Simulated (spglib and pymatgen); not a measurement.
**Be$_{12}$Nb: one structure**

Space group I4/mmm (No. 139); a = b = 7.340 Å, c = 4.201 Å, α = β = γ = 90.00°

```json
[
 {"atom": "Be", "site": "8j", "symmetry": "m2m.", "x": "0.0000", "y": "0.2177", "z": "0.5000"},
 {"atom": "Be", "site": "8i", "symmetry": "m2m.", "x": "0.0000", "y": "0.3521", "z": "0.0000"},
 {"atom": "Be", "site": "8f", "symmetry": "..2/m", "x": "0.2500", "y": "0.2500", "z": "0.2500"},
 {"atom": "Nb", "site": "2a", "symmetry": "4/mmm", "x": "0.0000", "y": "0.0000", "z": "0.0000"}
]
```

### Question
List the strongest reflections for Fe Kα radiation (λ = 1.93735 Å).

### Answer
Simulated powder pattern, Fe Kα, λ = 1.93735 Å (kinematic, ideal powder, no thermal factors, no anomalous dispersion; the 30 strongest lines at most, above 1 %, up to 2θ = 90°):

| 2θ (°) | d (Å) | I/Imax (%) | hkl |
|---|---|---|---|
| 21.51 | 5.190 | 100 | (110) |
| 30.61 | 3.670 | 38 | (200) |
| 30.82 | 3.646 | 86 | (101) |
| 43.84 | 2.595 | 19 | (220) |
| 43.99 | 2.586 | 81 | (211) |
| 49.33 | 2.321 | 30 | (310) |
| 54.54 | 2.114 | 32 | (301) |
| 54.93 | 2.100 | 8.6 | (002) |
| 59.67 | 1.947 | 14 | (112) |
| 63.73 | 1.835 | 15 | (400) |
| 63.85 | 1.832 | 45 | (321) |
| 64.20 | 1.823 | 25 | (202) |
| 68.10 | 1.730 | 7.0 | (330) |
| 72.35 | 1.641 | 3.5 | (420) |
| 72.46 | 1.639 | 10 | (411) |
| 72.79 | 1.633 | 2.1 | (222) |
| 76.93 | 1.557 | 17 | (312) |
| 84.59 | 1.439 | 7.7 | (510) |
| 88.70 | 1.386 | 18 | (431)+(501) |
| 89.01 | 1.382 | 6.0 | (402) |
| 89.54 | 1.375 | 5.0 | (103) |

Coordinates from mp-568912 of the Materials Project (computed, not measured). By spglib and pymatgen, symprec 0.01 Å.
